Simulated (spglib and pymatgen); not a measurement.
```cif
data_Gd4In4Ni16
_chemical_formula_sum 'Gd4 In4 Ni16'
_space_group_name_H-M_alt 'F-43m'
_space_group_IT_number 216
_space_group_name_Hall 'F -4 2 3'
_cell_length_a 7.01004
_cell_length_b 7.01004
_cell_length_c 7.01004
_cell_angle_alpha 90.000
_cell_angle_beta 90.000
_cell_angle_gamma 90.000
loop_
_atom_site_label
_atom_site_type_symbol
_atom_site_symmetry_multiplicity
_atom_site_Wyckoff_symbol
_atom_site_fract_x
_atom_site_fract_y
_atom_site_fract_z
_atom_site_occupancy
Gd1 Gd 4 a 0.00000 0.00000 0.00000 1
In1 In 4 c 0.25000 0.25000 0.25000 1
Ni1 Ni 16 e 0.62388 0.62388 0.62388 1
```

Problem. List the strongest reflections for Cu Kα radiation (λ = 1.54184 Å).

Solution. Simulated powder pattern, Cu Kα, λ = 1.54184 Å (kinematic, ideal powder, no thermal factors, no anomalous dispersion; the 30 strongest lines at most, above 1 %, up to 2θ = 90°):

```json
[
 {"2θ (°)": "21.96", "I/Imax (%)": "7.3", "hkl": "(111)"},
 {"2θ (°)": "25.41", "I/Imax (%)": "1.6", "hkl": "(200)"},
 {"2θ (°)": "36.25", "I/Imax (%)": "57", "hkl": "(220)"},
 {"2θ (°)": "42.78", "I/Imax (%)": "100", "hkl": "(311)"},
 {"2θ (°)": "44.79", "I/Imax (%)": "19", "hkl": "(222)"},
 {"2θ (°)": "57.29", "I/Imax (%)": "2.2", "hkl": "(331)"},
 {"2θ (°)": "65.20", "I/Imax (%)": "20", "hkl": "(422)"},
 {"2θ (°)": "69.70", "I/Imax (%)": "30", "hkl": "(511)+(333)"},
 {"2θ (°)": "76.94", "I/Imax (%)": "22", "hkl": "(440)"},
 {"2θ (°)": "81.18", "I/Imax (%)": "1.7", "hkl": "(531)"},
 {"2θ (°)": "88.14", "I/Imax (%)": "9.0", "hkl": "(620)"}
]
```

The structure is the DFT-relaxed one (GGA, GGA+U or r2SCAN) of Materials Project entry mp-1206797. By spglib and pymatgen, symprec 0.01 Å.
